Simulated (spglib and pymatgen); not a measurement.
```
CELL_PARAMETERS angstrom
      6.18015   -10.13596     0.00000
      6.18015    10.13596     0.00000
      0.00000     0.00000     4.46615
ATOMIC_POSITIONS crystal
  Tb 0.83120 0.83120 0.50000
  Tb 0.16880 0.16880 0.50000
  In 0.14130 0.58830 0.00000
  In 0.85870 0.41170 0.00000
  In 0.58830 0.14130 0.00000
  In 0.41170 0.85870 0.00000
  In 0.36780 0.36780 0.00000
  In 0.63220 0.63220 0.00000
  In 0.25650 0.48290 0.50000
  In 0.74350 0.51710 0.50000
  In 0.48290 0.25650 0.50000
  In 0.51710 0.74350 0.50000
  In 0.96160 0.28720 0.50000
  In 0.03840 0.71280 0.50000
  In 0.28720 0.96160 0.50000
  In 0.71280 0.03840 0.50000
  In 0.92690 0.07310 0.00000
  In 0.07310 0.92690 0.00000
  Pt 0.88440 0.66660 0.00000
  Pt 0.11560 0.33340 0.00000
  Pt 0.66660 0.88440 0.00000
  Pt 0.33340 0.11560 0.00000
  Pt 0.27570 0.72430 0.50000
  Pt 0.72430 0.27570 0.50000
  Pt 0.50000 0.50000 0.50000
```

### Question
Give it as an XYZ file.

### Answer

```xyz
25
Lattice="6.1801 -10.1360 0.0000 6.1801 10.1360 0.0000 0.0000 0.0000 4.4661" Properties=species:S:1:pos:R:3 pbc="T T T"
Tb    10.2739     0.0000     2.2331
Tb     2.0864     0.0000     2.2331
In     4.5090     4.5308     0.0000
In     7.8513    -4.5308     0.0000
In     4.5090    -4.5308     0.0000
In     7.8513     4.5308     0.0000
In     4.5461     0.0000     0.0000
In     7.8142     0.0000     0.0000
In     4.5696     2.2948     2.2331
In     7.7907    -2.2948     2.2331
In     4.5696    -2.2948     2.2331
In     7.7907     2.2948     2.2331
In     7.7178    -6.8357     2.2331
In     4.6425     6.8357     2.2331
In     7.7178     6.8357     2.2331
In     4.6425    -6.8357     2.2331
In     6.1801    -8.6541     0.0000
In     6.1801     8.6541     0.0000
Pt     9.5854    -2.2076     0.0000
Pt     2.7749     2.2076     0.0000
Pt     9.5854     2.2076     0.0000
Pt     2.7749    -2.2076     0.0000
Pt     6.1801     4.5470     2.2331
Pt     6.1801    -4.5470     2.2331
Pt     6.1801     0.0000     2.2331
```

Coordinates from mp-570630 of the Materials Project (computed, not measured). By spglib and pymatgen, symprec 0.01 Å.
